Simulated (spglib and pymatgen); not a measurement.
Mn$_{2}$B: tetragonal, a = 5.0725 Å, b = 5.0725 Å, c = 4.1026 Å, α = 90.00°, β = 90.00°, γ = 90.00°.

### Question
Compute d for (3 -1 0) and (-1 1 0) and their interplanar angle.

### Answer
d(3 -1 0) = 1.604 Å, d(-1 1 0) = 3.587 Å, angle between normals 153.4°; both lie in the zone [001].

### Question
Give the spacings of the planes (031) and (-1 3 0) and the angle between them.

### Answer
d(031) = 1.563 Å, d(-1 3 0) = 1.604 Å, angle between normals 28.7°; both lie in the zone [-3 -1 3].

### Question
Give the spacings of the planes (-1 0 3) and (2 0 -1) and the angle between them.

### Answer
d(-1 0 3) = 1.320 Å, d(2 0 -1) = 2.157 Å, angle between normals 136.8°; both lie in the zone [010].

Coordinates from mp-20318 of the Materials Project (computed, not measured). By spglib and pymatgen, symprec 0.01 Å.
